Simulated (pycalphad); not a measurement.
Source of the numbers: pycalphad with the COST 507 light-alloy database (1999); pressure 1 atm. These are 1990s assessments: newer ones move some temperatures and phases. Diffusion is slow at the low end, where real alloys seldom reach equilibrium.

Molar enthalpy of Mg-7.15Li (wt.%) in equilibrium (SER reference):

```csv
T (°C),H (kJ/mol),phases
777,27.36,LIQUID
727,25.70,LIQUID
677,24.05,LIQUID
627,22.39,LIQUID
602,21.58,LIQUID
577,14.36,BCC_A2 + HCP_A3
552,13.56,BCC_A2 + HCP_A3
527,12.77,BCC_A2 + HCP_A3
477,11.23,HCP_A3 + BCC_A2
427,9.73,HCP_A3 + BCC_A2
377,8.25,HCP_A3 + BCC_A2
327,6.80,HCP_A3 + BCC_A2
277,5.38,HCP_A3 + BCC_A2
227,3.97,HCP_A3 + BCC_A2
177,2.58,HCP_A3 + BCC_A2
127,1.23,HCP_A3 + BCC_A2
77,-0.08,HCP_A3 + BCC_A2
```

Cooling from 602 °C to 577 °C, across the freezing range, releases 7.2 kJ/mol, or 351 J/g. The slope is 32 J/(mol K) in the liquid and 32 J/(mol K) just below the solidus, where it includes any heat of precipitation. Liquidus 597 °C, solidus 592 °C. Changes were sought between steps of 25 K, so a narrower field can be missed.

BCC_A2 is bcc; HCP_A3 is hcp.
